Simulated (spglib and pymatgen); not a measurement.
# Na3Sc2(BO3)3 structure problem

The cell below is in an arbitrary setting: basis, origin, orientation and order of atoms are not standard.

```yaml
crystal:
  lattice:
    - [4.59094, 7.22497, -1.51418]
    - [1.22489, -4.55920, 6.91343]
    - [1.43337, 1.34855, -14.17342]
  atoms:
    - { symbol: B, position: [0.61977, 0.15744, 0.93599] }
    - { symbol: B, position: [0.28091, 0.80202, 0.25828] }
    - { symbol: B, position: [0.11977, 0.97973, 0.09713] }
    - { symbol: B, position: [0.44206, 0.30202, 0.75828] }
    - { symbol: B, position: [0.78091, 0.65744, 0.43599] }
    - { symbol: B, position: [0.94206, 0.47973, 0.59713] }
    - { symbol: Na, position: [0.78091, 0.31070, 0.76262] }
    - { symbol: Na, position: [0.11543, 0.64876, 0.43165] }
    - { symbol: Na, position: [0.61543, 0.47973, 0.59713] }
    - { symbol: Na, position: [0.44640, 0.97973, 0.09713] }
    - { symbol: Na, position: [0.28091, 0.14876, 0.93165] }
    - { symbol: Na, position: [0.94640, 0.81070, 0.26262] }
    - { symbol: O, position: [0.78091, 0.33726, 0.27590] }
    - { symbol: O, position: [0.28091, 0.12220, 0.41837] }
    - { symbol: O, position: [0.45968, 0.83726, 0.77590] }
    - { symbol: O, position: [0.43743, 0.79940, 0.19636] }
    - { symbol: O, position: [0.62439, 0.66006, 0.49790] }
    - { symbol: O, position: [0.34483, 0.29940, 0.69636] }
    - { symbol: O, position: [0.18168, 0.78790, 0.94061] }
    - { symbol: O, position: [0.88014, 0.67156, 0.75365] }
    - { symbol: O, position: [0.93743, 0.97310, 0.53321] }
    - { symbol: O, position: [0.21699, 0.17156, 0.25365] }
    - { symbol: O, position: [0.95968, 0.97973, 0.09713] }
    - { symbol: O, position: [0.12439, 0.48636, 0.16105] }
    - { symbol: O, position: [0.38014, 0.98636, 0.66105] }
    - { symbol: O, position: [0.84483, 0.28790, 0.44061] }
    - { symbol: O, position: [0.60215, 0.62220, 0.91837] }
    - { symbol: O, position: [0.68168, 0.47310, 0.03321] }
    - { symbol: O, position: [0.10215, 0.47973, 0.59713] }
    - { symbol: O, position: [0.71699, 0.16006, 0.99790] }
    - { symbol: Sc, position: [0.35902, 0.55784, 0.51902] }
    - { symbol: Sc, position: [0.85902, 0.05784, 0.01902] }
    - { symbol: Sc, position: [0.70280, 0.90162, 0.17524] }
    - { symbol: Sc, position: [0.20280, 0.40162, 0.67524] }
```

Task: Find the space group, the conventional cell and the occupied Wyckoff positions.

Result: Trigonal, point group -3m, Pearson symbol hR34; the primitive cell holds 34 atoms. Sites, in one of the equivalent choices of origin:

Space group R-3c, hexagonal axes (No. 167); a = b = 8.693 Å, c = 20.101 Å, α = β = 90.00°, γ = 120.00°

```csv
atom,site,symmetry,x,y,z
Na,18e,.2,0.3345,0.3345,0.7500
Sc,12c,3.,0.0000,0.0000,0.1719
B,18e,.2,0.3389,0.3389,0.2500
O,36f,1,0.0270,0.2172,0.1237
O,18e,.2,0.1788,0.1788,0.2500
```

The structure is the DFT-relaxed one (GGA, GGA+U or r2SCAN) of Materials Project entry mp-561018. By spglib and pymatgen, symprec 0.01 Å.
